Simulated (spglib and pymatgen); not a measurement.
Space group P2₁/c (No. 14); a = 6.461 Å, b = 6.907 Å, c = 19.222 Å, α = γ = 90.00°, β = 91.63°

```
atom  site  symmetry       x       y       z
----  ----  --------  ------  ------  ------
Na      4e         1  0.2067  0.1910  0.2538
Ta      4e         1  0.2578  0.7842  0.1166
Cl      4e         1  0.6164  0.3188  0.2614
Cl      4e         1  0.4508  0.1040  0.4050
Cl      4e         1  0.0818  0.4967  0.1566
Cl      4e         1  0.1113  0.7460  0.0083
Cl      4e         1  0.0409  0.4636  0.3447
Cl      4e         1  0.4131  0.0753  0.0918
```

List all atoms of the conventional cell.

32 atoms, in fractional coordinates:

| atom | x | y | z |
|---|---|---|---|
| Na | 0.2067 | 0.1910 | 0.2538 |
| Na | 0.2067 | 0.3090 | 0.7538 |
| Na | 0.7933 | 0.6910 | 0.2462 |
| Na | 0.7933 | 0.8090 | 0.7462 |
| Ta | 0.2578 | 0.7158 | 0.6166 |
| Ta | 0.2578 | 0.7842 | 0.1166 |
| Ta | 0.7422 | 0.2158 | 0.8834 |
| Ta | 0.7422 | 0.2842 | 0.3834 |
| Cl | 0.3836 | 0.6812 | 0.7386 |
| Cl | 0.3836 | 0.8188 | 0.2386 |
| Cl | 0.6164 | 0.1812 | 0.7614 |
| Cl | 0.6164 | 0.3188 | 0.2614 |
| Cl | 0.4508 | 0.1040 | 0.4050 |
| Cl | 0.4508 | 0.3960 | 0.9050 |
| Cl | 0.5492 | 0.6040 | 0.0950 |
| Cl | 0.5492 | 0.8960 | 0.5950 |
| Cl | 0.0818 | 0.0033 | 0.6566 |
| Cl | 0.0818 | 0.4967 | 0.1566 |
| Cl | 0.9182 | 0.5033 | 0.8434 |
| Cl | 0.9182 | 0.9967 | 0.3434 |
| Cl | 0.1113 | 0.7460 | 0.0083 |
| Cl | 0.1113 | 0.7540 | 0.5083 |
| Cl | 0.8887 | 0.2460 | 0.4917 |
| Cl | 0.8887 | 0.2540 | 0.9917 |
| Cl | 0.0409 | 0.0364 | 0.8447 |
| Cl | 0.0409 | 0.4636 | 0.3447 |
| Cl | 0.9591 | 0.5364 | 0.6553 |
| Cl | 0.9591 | 0.9636 | 0.1553 |
| Cl | 0.4131 | 0.0753 | 0.0918 |
| Cl | 0.4131 | 0.4247 | 0.5918 |
| Cl | 0.5869 | 0.5753 | 0.4082 |
| Cl | 0.5869 | 0.9247 | 0.9082 |

Structure: Materials Project mp-28179, relaxed with DFT. By spglib and pymatgen, symprec 0.01 Å.
